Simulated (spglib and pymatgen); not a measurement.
# NiS₂ in P2₁/c

Space group P2₁/c (No. 14); a = 3.7609 Å, b = 5.3507 Å, c = 5.4460 Å, α = γ = 90.00°, β = 120.58°

```csv
atom,site,symmetry,x,y,z
Ni,2d,-1,0.5000,0.0000,0.5000
S,4e,1,0.3316,0.3861,0.3205
```

Q: Generate every atomic position in the conventional cell.

A: 6 atoms, in fractional coordinates:

| atom | x | y | z |
|---|---|---|---|
| Ni | 0.5000 | 0.0000 | 0.5000 |
| Ni | 0.5000 | 0.5000 | 0.0000 |
| S | 0.3316 | 0.1139 | 0.8205 |
| S | 0.3316 | 0.3861 | 0.3205 |
| S | 0.6684 | 0.6139 | 0.6795 |
| S | 0.6684 | 0.8861 | 0.1795 |

Structure: Materials Project mp-850131, relaxed with DFT. (spglib and pymatgen; tolerance 0.01 Å.)
